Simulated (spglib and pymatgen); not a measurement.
RbLuS2: a form to analyse

Space group R-3m, hexagonal axes (No. 166); a = b = 3.9671 Å, c = 22.8898 Å, α = β = 90.00°, γ = 120.00°

| atom | site | symmetry | x | y | z |
|---|---|---|---|---|---|
| Rb | 3a | -3m | 0.0000 | 0.0000 | 0.0000 |
| Lu | 3b | -3m | 0.0000 | 0.0000 | 0.5000 |
| S | 6c | 3m | 0.0000 | 0.0000 | 0.2296 |

**Question.** Which reflections appear in the electron diffraction pattern down [011]?

**Answer.** one of each Friedel pair, out to 0.88 1/Å (kinematic intensities, thin crystal, no double diffraction; above 0.5 % of the strongest):

```tsv
hkl	g (1/Å)	d (Å)	I (%)
0 1 -1	0.294	3.398	3.7
0 2 -2	0.589	1.699	33
3 -1 1	0.771	1.296	2.0
3 -2 2	0.775	1.290	23
300	0.873	1.145	100
3 -3 3	0.883	1.133	7.5
0 3 -3	0.883	1.133	7.5
```

Structure: Materials Project mp-9370, relaxed with DFT. (spglib and pymatgen; tolerance 0.01 Å.)
